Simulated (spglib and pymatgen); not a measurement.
Space group Pnma (No. 62); a = 5.5746 Å, b = 7.7045 Å, c = 5.3691 Å, α = β = γ = 90.00°

```json
[
 {"atom": "Na", "site": "4c", "symmetry": ".m.", "x": "0.0611", "y": "0.2500", "z": "0.9820"},
 {"atom": "Co", "site": "4b", "symmetry": "-1", "x": "0.0000", "y": "0.0000", "z": "0.5000"},
 {"atom": "F", "site": "8d", "symmetry": "1", "x": "0.1968", "y": "0.5586", "z": "0.1925"},
 {"atom": "F", "site": "4c", "symmetry": ".m.", "x": "0.4597", "y": "0.2500", "z": "0.1126"}
]
```

All Na atoms are moved by 0.15 Å along [001], the rest is kept.

### Question
Give the symmetry of the changed crystal and its independent sites.

### Answer
Orthorhombic, point group mm2 (order 4, from 8), Pearson symbol oP20. Geometry alone; nothing is said of energy. Sites in one of the equivalent settings:

Space group Pmn2₁ (No. 31); a = 7.705 Å, b = 5.575 Å, c = 5.369 Å, α = 90.00°, β = 90.00°, γ = 90.00°

```
atom  site  symmetry       x       y       z
----  ----  --------  ------  ------  ------
Na      2a       m..  0.0000  0.6889  0.0460
Na      2a       m..  0.0000  0.1889  0.5099
Co      4b         1  0.2500  0.2500  0.0000
F       4b         1  0.3086  0.0532  0.6925
F       4b         1  0.1914  0.4468  0.3075
F       2a       m..  0.5000  0.2097  0.1126
F       2a       m..  0.0000  0.2903  0.8874
```

Coordinates from mp-21404 of the Materials Project (computed, not measured). Analysis: spglib and pymatgen, 0.01 Å.
